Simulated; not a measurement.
Species: C$_{3}$H$_{4}$O, SMILES `C=CC=O` (C–C–C–O torsion 180°) (charge 0, multiplicity 1), formula C₃H₄O.

### Question
How many basis functions does frozen-core CCSD(T)/def2-TZVPP // CAM-B3LYP-D3(BJ)/def2-TZVP run with an electronic-structure code use, how many core orbitals are frozen, and how many electrons are correlated?

### Answer
180 basis functions and 4 frozen orbitals, which leaves 22 correlated electrons. Core time is of the order of minutes.
